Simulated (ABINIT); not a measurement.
ABINIT 10.0.3, DFT, PBE, plane waves, JTH v2.0 PBE PAW: cubic fluorite HfO2, atoms displaced (Hf8O16), 24 atoms. Basis and mesh were picked for this test and aren't claimed converged.

```text
pseudos "Hf.GGA_PBE-JTH.xml, O.GGA_PBE-JTH.xml"
acell 3*1.0 Angstrom
rprim
   0.0000000000    5.0800000000    5.0800000000
   5.0800000000    0.0000000000    5.0800000000
   5.0800000000    5.0800000000    0.0000000000
natom 24
ntypat 2
znucl 72 8
typat
1 1 1 1 1 1 1 1 2 2 2 2 2 2 2 2 2 2 2 2 2 2 2 2
xred
   0.0005930000    0.0009930000    0.0000870000
   0.0067270000    0.9975130000    0.4944030000
   0.9997090000    0.4930680000    0.9997300000
   0.9967090000    0.4964000000    0.5048010000
   0.5118550000    0.9892460000    0.9967480000
   0.4967850000    0.9993890000    0.5039370000
   0.5043440000    0.5010080000    0.0006200000
   0.5054800000    0.5039930000    0.4925450000
   0.1271810000    0.1207460000    0.1307790000
   0.3765170000    0.3822460000    0.3754760000
   0.1285460000    0.1297740000    0.6170100000
   0.3619330000    0.3751460000    0.8793390000
   0.1282560000    0.6257470000    0.1179250000
   0.3800250000    0.8780150000    0.3619200000
   0.1207730000    0.6260250000    0.6270710000
   0.3711340000    0.8828510000    0.8698660000
   0.6260270000    0.1154120000    0.1287120000
   0.8744250000    0.3709640000    0.3784190000
   0.6356390000    0.1104750000    0.6248090000
   0.8730970000    0.3821230000    0.8704460000
   0.6274150000    0.6211860000    0.1302960000
   0.8740030000    0.8767960000    0.3730000000
   0.6221640000    0.6223710000    0.6252830000
   0.8817250000    0.8800700000    0.8675710000
ecut 17.5
pawecutdg 35.0
pawovlp -1
nband 112
ngkpt 1 1 1
nshiftk 1
shiftk 0 0 0
nstep 100
tolvrs 1e-09
chkprim 0
chksymtnons 0
chksymbreak 0
occopt 1
diemac 5
prtwf 0
prtden 0
prteig 0
prtebands 0
timopt -2
paral_kgb 1
np_spkpt 1
npband 8
npfft 1
bandpp 14
wfoptalg 114
```

The program reports k-points after symmetry: 1, bands: 112, symmetry operations: 1.

Hardware: AMD EPYC (Zen 5), 96 cores on 1 socket, no SMT, 12 L3 cache groups.

Times are wall-clock medians of two to five runs, from launch to exit, with nothing else on the machine. Unless noted, each process is bound to its own block of adjacent cores. Build: conda-forge: MPICH, OpenBLAS, FFTW3, no OpenMP, no ScaLAPACK. Other compilers and libraries give other times. Scratch files lie in a memory file system.

Started as
```bash
OMP_NUM_THREADS=1 mpirun -np 8 abinit run.abi
```
(8 ranks, npfft = 1, bandpp = 14, wfoptalg = 114) it takes 9.3 s and 14 SCF iterations.

Task: What happens to the run time with 32 ranks, npfft = 4, bandpp = 1, wfoptalg = 14?

Result: About 5.5 s (3 runs within 1 %): 1.7× as fast, on 32 cores in place of 8, so 2.4× the core-time. The largest move is in solving the bands at each k-point (vtowfk): 3.6 s to 1.6 s. As resolved by the program: wfoptalg 114 against 14, FFT grid 54×54×54 against 54×60×60, fine FFT grid 75×75×75 against 75×80×80. SCF iterations go from 14 to 18. Change in the result: energy 0.0081 meV/atom, forces (largest component) 15 meV/Å, pressure 0.0016 GPa.
